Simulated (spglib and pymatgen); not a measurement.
Space group Immm (No. 71); a = 4.467 Å, b = 8.746 Å, c = 13.268 Å, α = 90.00°, β = 90.00°, γ = 90.00°

```csv
atom,site,symmetry,x,y,z
Ce,2a,mmm,0.0000,0.0000,0.0000
Ce,4i,mm2,0.0000,0.0000,0.2944
Zn,8l,m..,0.0000,0.3572,0.3434
Zn,8l,m..,0.0000,0.2854,0.1410
Zn,4h,m2m,0.0000,0.1794,0.5000
Zn,2d,mmm,0.0000,0.5000,0.0000
```

In the conventional cell, repeated periodically, the Ce atom at (0.0000, 0.0000, 0.0000) of the first cell is replaced by Sc; no atom relaxes.

Question: Which space group has the crystal after this change?

Answer: Orthorhombic, point group mmm (order 8, from 8), Pearson symbol oP28. Geometry alone; nothing is said of energy. Sites in one of the equivalent settings:

Space group Pmmm (No. 47); a = 4.467 Å, b = 8.746 Å, c = 13.268 Å, α = β = γ = 90.00°

```json
[
 {"atom": "Sc", "site": "1a", "symmetry": "mmm", "x": "0.0000", "y": "0.0000", "z": "0.0000"},
 {"atom": "Ce", "site": "2t", "symmetry": "mm2", "x": "0.5000", "y": "0.5000", "z": "0.2056"},
 {"atom": "Zn", "site": "4u", "symmetry": "m..", "x": "0.0000", "y": "0.3572", "z": "0.3434"},
 {"atom": "Zn", "site": "4u", "symmetry": "m..", "x": "0.0000", "y": "0.2854", "z": "0.1410"},
 {"atom": "Zn", "site": "2o", "symmetry": "m2m", "x": "0.5000", "y": "0.3206", "z": "0.0000"},
 {"atom": "Zn", "site": "1e", "symmetry": "mmm", "x": "0.0000", "y": "0.5000", "z": "0.0000"},
 {"atom": "Ce", "site": "1h", "symmetry": "mmm", "x": "0.5000", "y": "0.5000", "z": "0.5000"},
 {"atom": "Ce", "site": "2q", "symmetry": "mm2", "x": "0.0000", "y": "0.0000", "z": "0.2944"},
 {"atom": "Zn", "site": "4v", "symmetry": "m..", "x": "0.5000", "y": "0.1428", "z": "0.1566"},
 {"atom": "Zn", "site": "4v", "symmetry": "m..", "x": "0.5000", "y": "0.2146", "z": "0.3590"},
 {"atom": "Zn", "site": "2n", "symmetry": "m2m", "x": "0.0000", "y": "0.1794", "z": "0.5000"},
 {"atom": "Zn", "site": "1d", "symmetry": "mmm", "x": "0.5000", "y": "0.0000", "z": "0.5000"}
]
```

Coordinates from mp-862292 of the Materials Project (computed, not measured). By spglib and pymatgen, symprec 0.01 Å.
